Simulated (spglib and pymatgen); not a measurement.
This cell was written in a non-standard basis with a shifted origin.

```xyz
32
Lattice="9.3841 7.5408 12.9602 -14.9908 0.0000 0.0000 -5.6067 0.0000 12.9602" Properties=species:S:1:pos:R:3 pbc="T T T"
Bi    -0.5236     6.4179    17.6290
Bi    -0.5712     4.3970    12.7767
Bi    -6.2567     3.1520    13.6593
Bi   -13.2069     2.5910    13.4350
Bi    -5.0040     1.1349    11.7062
Bi     2.2322     2.6476     6.2966
Bi    -4.2222     0.1222     3.7862
Bi    -5.4749     2.1393     5.7393
Bi    -7.8074     5.9097    18.1862
Bi    -1.0194     4.4536    19.9151
Bi   -12.7111     0.6266    11.1489
Bi    -3.4534     3.8925     7.1792
Bi    -5.6820     6.3614    23.4507
Bi   -12.2628     0.6832     4.0104
Bi    -8.2782     4.9053    12.2194
Bi     2.3586     6.9224    23.2265
Rb    -1.1550     2.2132     4.6869
Rb    -9.8065     3.9265    15.6344
Rb   -10.2308     0.5731     8.0838
Rb     2.8635     5.9836    19.2386
Rb    -3.9583     4.8314    11.1670
Rb    -0.2481     2.7011     9.3617
Rb   -16.5835     0.7465    13.3223
Rb    -3.4757     0.1561     8.2911
Rb   -14.4928     2.5277    17.0833
Rb    -9.3239     1.0610    12.7585
Rb    -4.3960     6.2981    19.8024
Rb    -7.0032     3.1181     9.1543
Rb    -6.2790     6.8885    14.7712
Rb     3.3013     4.5169    10.6032
Rb    -3.0514     4.3435    15.8417
Rb     1.9566     6.4715    14.5639
```

Reduce this cell to its standard setting and name the space group.

Monoclinic, point group 2/m, Pearson symbol mP32; the primitive cell holds 32 atoms. Sites, in one of the equivalent choices of origin:

Space group P2₁/c (No. 14); a = 14.991 Å, b = 7.541 Å, c = 14.121 Å, α = γ = 90.00°, β = 113.39°

```json
[
 {"atom": "Rb", "site": "4e", "symmetry": "1", "x": "0.8514", "y": "0.3589", "z": "0.0493"},
 {"atom": "Rb", "site": "4e", "symmetry": "1", "x": "0.6560", "y": "0.0764", "z": "0.1886"},
 {"atom": "Rb", "site": "4e", "symmetry": "1", "x": "0.3948", "y": "0.3036", "z": "0.0333"},
 {"atom": "Rb", "site": "4e", "symmetry": "1", "x": "0.1240", "y": "0.1181", "z": "0.1451"},
 {"atom": "Bi", "site": "4e", "symmetry": "1", "x": "0.5746", "y": "0.2991", "z": "0.3809"},
 {"atom": "Bi", "site": "4e", "symmetry": "1", "x": "0.3982", "y": "0.0666", "z": "0.2698"},
 {"atom": "Bi", "site": "4e", "symmetry": "1", "x": "0.1045", "y": "0.3735", "z": "0.3636"},
 {"atom": "Bi", "site": "4e", "symmetry": "1", "x": "0.0716", "y": "0.6340", "z": "0.1872"}
]
```

Structure: Materials Project mp-31105, relaxed with DFT. Worked out with spglib and pymatgen to 0.01 Å.
